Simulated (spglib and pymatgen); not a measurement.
# KBF4 structure problem

An unreduced description of a crystal follows.

```cif
data_B4F16K4
_chemical_formula_sum 'B4 F16 K4'
_space_group_name_H-M_alt 'P 1'
_space_group_IT_number 1
_cell_length_a 11.00012
_cell_length_b 12.23757
_cell_length_c 10.07870
_cell_angle_alpha 34.554
_cell_angle_beta 131.061
_cell_angle_gamma 154.011
loop_
_space_group_symop_operation_xyz
  'x, y, z'
loop_
_atom_site_label
_atom_site_type_symbol
_atom_site_fract_x
_atom_site_fract_y
_atom_site_fract_z
_atom_site_occupancy
B1 B 0.54080 0.85146 0.27323 1
B2 B 0.04080 0.47322 0.65147 1
B3 B 0.41340 0.22406 0.40063 1
B4 B 0.91340 0.84582 0.77887 1
F1 F 0.26884 0.58325 0.75515 1
F2 F 0.56039 0.28205 0.34264 1
F3 F 0.16180 0.73108 0.39361 1
F4 F 0.66180 0.83560 0.28909 1
F5 F 0.68536 0.49977 0.91121 1
F6 F 0.06039 0.08181 0.54288 1
F7 F 0.89381 0.41523 0.70946 1
F8 F 0.76884 0.19751 0.14089 1
F9 F 0.61278 0.54145 0.29695 1
F10 F 0.84142 0.15583 0.75515 1
F11 F 0.79240 0.86168 0.76301 1
F12 F 0.11278 0.92719 0.91121 1
F13 F 0.34142 0.77009 0.14089 1
F14 F 0.18536 0.11403 0.29695 1
F15 F 0.29240 0.96620 0.65849 1
F16 F 0.39381 0.61547 0.50922 1
K1 K 0.16015 0.12295 0.00174 1
K2 K 0.66015 0.44043 0.68426 1
K3 K 0.79405 0.25685 0.36784 1
K4 K 0.29405 0.57433 0.05036 1
```

Problem. What is the symmetry of this crystal? Give space group, standard cell and sites.

Solution. Orthorhombic, point group mmm, Pearson symbol oP24; the primitive cell holds 24 atoms. Sites, in one of the equivalent choices of origin:

Space group Pnma (No. 62); a = 8.534 Å, b = 5.362 Å, c = 6.941 Å, α = 90.00°, β = 90.00°, γ = 90.00°

| atom | site | symmetry | x | y | z |
|---|---|---|---|---|---|
| K | 4c | .m. | 0.1831 | 0.2500 | 0.1587 |
| B | 4c | .m. | 0.0637 | 0.2500 | 0.6891 |
| F | 8d | 1 | 0.0780 | 0.0363 | 0.8071 |
| F | 4c | .m. | 0.0833 | 0.7500 | 0.3999 |
| F | 4c | .m. | 0.1847 | 0.2500 | 0.5523 |

The structure is the DFT-relaxed one (GGA, GGA+U or r2SCAN) of Materials Project entry mp-4929. Worked out with spglib and pymatgen to 0.01 Å.
